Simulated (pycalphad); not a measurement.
Effect of Mn content in Fe-Mn

All values are pycalphad results on the COST 507 light-alloy database (1999) (1 atm), not direct measurements. These are 1990s assessments: newer ones move some temperatures and phases. Phase fractions are per mole of atoms.

```json
[
 {"alloy": "Fe-10.35Mn (wt.%)", "liquidus (K)": "1759", "first solid": "BCC_A2", "solidus (K)": "1745", "phases at 1010 K": "FCC_A1 1.00"},
 {"alloy": "Fe-15.53Mn (wt.%)", "liquidus (K)": "1735", "first solid": "FCC_A1", "solidus (K)": "1719", "phases at 1010 K": "FCC_A1 1.00"},
 {"alloy": "Fe-20.73Mn (wt.%)", "liquidus (K)": "1713", "first solid": "FCC_A1", "solidus (K)": "1693", "phases at 1010 K": "FCC_A1 1.00"},
 {"alloy": "Fe-41.6Mn (wt.%)", "liquidus (K)": "1630", "first solid": "FCC_A1", "solidus (K)": "1608", "phases at 1010 K": "FCC_A1 1.00"},
 {"alloy": "Fe-62.62Mn (wt.%)", "liquidus (K)": "1558", "first solid": "FCC_A1", "solidus (K)": "1546", "phases at 1010 K": "FCC_A1 0.79, CUB_A13 0.21"}
]
```

FCC_A1 is fcc; BCC_A2 is bcc; CUB_A13 is β-Mn.
